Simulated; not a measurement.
**Species added to surfaces of Mo (bcc)**

Each row is the slab with the species less the slab without it and the free species; negative binds. Values in eV.

Computed with an electronic-structure code (plane waves, PAW), the program's default PAW set, cutoff 420 eV, 500 eV for r2SCAN. The structures are at rest with PBE, within the held lattices; other levels are single points on them. Neutral cells; Fermi-Dirac smearing of at most 0.10 eV in the solids, energies taken to zero width. The lattices are those relaxed with PBE, so at other levels the solids can be strained, which adds to the spread. Larger cells are relaxed from a start prepared with the learned potential CHGNet, on a coarser mesh till forces fall under 0.03 eV/Å, which some starts already meet. A dispersion term (D3(BJ), or D4 for r2SCAN) was computed beside these levels and is taken off wherever the name lacks it. The PAW files were made for PBE and serve at the other functionals too. Space groups of crystals are read within 0.01 Å. No zero-point or thermal terms. No structure search was made; lower ones may exist. The d electrons get no Hubbard U. No correction for cell size. For some rows a cell is symmetric and got no random move, so less symmetric positions weren't tried.

| system | PBE | r2SCAN | RPBE |
|---|---|---|---|
| N on Mo(110), 28 Å² cell of 4 atoms a plane, bound to 3 Mo, above the top plane (from N2) | -1.73 | -1.95 | -1.49 |
| N on Mo(100), 40 Å² cell of 4 atoms a plane, bound to 5 Mo, above the top plane (from N2) | -2.23 | -2.52 | -1.97 |
| 2 N on Mo(110), 7 Å² cell of 1 atoms a plane, bound to 3 Mo, above the top plane and below the bottom plane (from N2) | -1.28 | ? | -0.73 |
| H on Mo(110), 7 Å² cell of 1 atoms a plane, bound to 3 Mo, above the top plane (from H2) | -0.70 | -0.77 | -0.56 |

**Question.** What belongs in the gaps?

**Answer.** 
- 2 N on Mo(110), 7 Å² cell of 1 atoms a plane, bound to 3 Mo, above the top plane and below the bottom plane (from N2), r2SCAN: -1.60

The program is an electronic-structure code.
